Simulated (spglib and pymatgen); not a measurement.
**Y2Al3Si2: a form to analyse**

This cell was written in a non-standard basis with a shifted origin.

```
Y2Al3Si2
1.0
    5.26981     1.86686     5.41229
   -2.64489     2.92572    -5.30096
   -9.75468    -3.99327    -3.12410
Al Si Y
3 2 2
Direct
  0.83800   0.84882   0.32390
  0.83800   0.19630   0.71272
  0.83800   0.02256   0.01831
  0.83800   0.57220   0.11018
  0.83800   0.47292   0.92644
  0.83800   0.72457   0.63844
  0.83800   0.32055   0.39818
```

Problem. Determine the space group and list the independent atoms.

Solution. Monoclinic, point group 2/m, Pearson symbol mS14; the primitive cell holds 7 atoms. Sites, in one of the equivalent choices of origin:

Space group C2/m (No. 12); a = 10.1568 Å, b = 4.0405 Å, c = 6.6072 Å, α = 90.00°, β = 101.15°, γ = 90.00°

| atom | site | symmetry | x | y | z |
|---|---|---|---|---|---|
| Y | 4i | m | 0.1201 | 0.5000 | 0.3221 |
| Al | 4i | m | 0.3056 | 0.0000 | 0.1319 |
| Al | 2a | 2/m | 0.0000 | 0.0000 | 0.0000 |
| Si | 4i | m | 0.0919 | 0.0000 | 0.6415 |

The structure is the DFT-relaxed one (GGA, GGA+U or r2SCAN) of Materials Project entry mp-9177. Analysis: spglib and pymatgen, 0.01 Å.
